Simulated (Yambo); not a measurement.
Yambo run on SrGaSnH (space group P3m1, No. 156). The wavefunctions are norm-conserving PBE (stringent potentials; Quantum ESPRESSO, 114 Ry, no spin-orbit coupling) ones on a 3×3×2 mesh (27 occupied bands); a = b = 4.428 Å, c = 5.001 Å, α = β = 90.00°, γ = 120.00°.

Yambo input:

```
rim_cut
gw0
dyson
el_el_corr
HF_and_locXC
cohsex
em1s
RandQpts= 1000000
RandGvec= 1 Ry
EXXRLvcs= 114 Ry
VXCRLvcs= 456 Ry
Chimod= "HARTREE"
% BndsRnXs
 9 | 400 |
%
NGsBlkXs= 15 Ry
% LongDrXs
 1.0 | 1.0 | 1.0 |
%
ExtendOut
% QPkrange
 2 | 2 | 27 | 28 |
 5 | 5 | 28 | 28 |
%
```

k points by index: 2 = A, 5 = K.

The o-*.qp file then holds:

```
#    K-point    Band    Eo [eV]    E [eV]    E-Eo [eV]    Vxc [eV]    Vnlxc [eV]    Sc|Eo [eV]    Re(Z)    Im(Z)
#
    2    27    0.000000    -2.519124    -2.519124    -12.17009    -13.28349    -1.405728    1.000000    0.000000
    2    28    0.632460    -1.187646    -1.820106    -13.24686    -8.963280    -6.103690    1.000000    0.000000
    5    28    0.568101    -1.298714    -1.866815    -10.16832    -6.654247    -5.380886    1.000000    0.000000
```
(The two width columns are left out.) Convergence of these settings isn't established.

Geometry relaxed with PBEsol.
